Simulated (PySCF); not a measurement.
Ga(H)(Me)(vinyl) (C₃H₇Ga), SMILES C=[CH][GaH][CH3].

The structure is a stationary point at r2SCAN-D4/def2-SVP. The structure was generated by enumeration; whether it is a known compound was not checked. Other conformers were not sampled.

All values below come from PBE/def2-TZVP (PySCF).

The molecule is in vacuum.

**Question.** Estimate the frontier levels, gap, dipole moment and polarisability. (The exact figures need the calculation; the answer reports its results.)

**Answer.** 
| Quantity | Result |
|---|---|
| highest occupied level | -6.50 eV |
| lowest empty level | -2.27 eV |
| orbital gap | 4.23 eV |
| dipole moment | 0.62 D |
| quadrupole, principal values (traceless, Buckingham form, about the centre of nuclear charge) | -2.14, 1.02, 1.12 D·Å |
| mean static polarisability | 68.0 bohr³ (10.08 Å³) |
| polarisability, principal values | 45.7, 64.2, 94.1 bohr³ |
